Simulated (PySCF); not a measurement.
Gas-phase reaction: S6 + 3 C → 3 CS2

Computed with PySCF and rigid-rotor harmonic-oscillator thermochemistry at 1 bar. † marks an energy on the PBE0/def2-TZVP geometry and frequencies. CCSD(T) freezes the core. Open shells (unrestricted): C (multiplicity 3); the rest are closed-shell singlets. Spin-orbit splitting is ignored; it lowers the true energy and changes the entropy of C. CCSD(T) isn't extrapolated to the basis-set limit. Warning, large T1 diagnostic: CS2 (CCSD(T)/def2-SVP†).

M06-2X/def2-TZVP† gives ΔH°(298 K) = -1911 kJ.

Question: What do BLYP/def2-TZVP†, ωB97M-V/def2-TZVP†, CCSD(T)/def2-SVP† give?

Answer: BLYP/def2-TZVP†: -2035 kJ; ωB97M-V/def2-TZVP†: -1890 kJ; CCSD(T)/def2-SVP†: -2020 kJ. For scale, ΔH°(298 K) is -1911 kJ at this level, -1890 kJ at ωB97M-V/def2-TZVP†, and runs from -2272 to -1375 kJ over the 19 levels computed.
